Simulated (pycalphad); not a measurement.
CALPHAD calculation (pycalphad, COST 507 light-alloy database (1999)), 1 atm. The data set is of 1999 and partly superseded. Phase fractions are per mole of atoms.

Give the equilibrium state of W-4.21Al (at.%) at 600 K.


```
T = 600.00 K, P = 101325 Pa, N = 1 mol of atoms
G = -23072 J/mol, H = 7244 J/mol, S = 50.53 J/(mol K)  (SER reference)
chemical potentials (J/mol): W -22642, Al -32868
phase             fraction       x(W)      x(Al)
BCC_A2              0.9887     0.9666     0.0334
AL4W                0.0113     0.2000     0.8000
```

Database names, with the compositions (at.%) that they take in these runs: AL4W: Al 80 W 20. BCC_A2 is bcc.
